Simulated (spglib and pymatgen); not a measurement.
SmCo9Si2 in I4₁/amd

```cif
data_Co36Si8Sm4
_chemical_formula_sum 'Sm4 Co36 Si8'
_space_group_name_H-M_alt 'I41/amd :1'
_space_group_IT_number 141
_space_group_name_Hall 'I 4bw 2bw -1bw'
_cell_length_a 9.69754
_cell_length_b 9.69754
_cell_length_c 6.29967
_cell_angle_alpha 90.000
_cell_angle_beta 90.000
_cell_angle_gamma 90.000
loop_
_atom_site_label
_atom_site_type_symbol
_atom_site_symmetry_multiplicity
_atom_site_Wyckoff_symbol
_atom_site_fract_x
_atom_site_fract_y
_atom_site_fract_z
_atom_site_occupancy
Sm1 Sm 4 b 0.00000 0.00000 0.50000 1
Co1 Co 4 a 0.00000 0.00000 0.00000 1
Co2 Co 32 i 0.20595 0.12393 0.19000 1
Si1 Si 8 c 0.00000 0.25000 0.12500 1
```

Q: Decompose the zone-centre vibrations into irreducible representations and say which are IR or Raman active.

A: Point group 4/mmm, 24 atoms in the primitive cell, 72 modes. Γ = 3A1g + 3A2g + 5B1g + 3B2g + 8Eg + 4A1u + 7A2u + 4B1u + 5B2u + 11Eu. Acoustic: A2u + Eu. IR active: 6A2u + 10Eu. Raman active: 3A1g + 5B1g + 3B2g + 8Eg. Silent: 3A2g + 4A1u + 4B1u + 5B2u. (Labels as in phonopy's character tables, standard setting.)

Coordinates from mp-17623 of the Materials Project (computed, not measured). By spglib and pymatgen, symprec 0.01 Å.
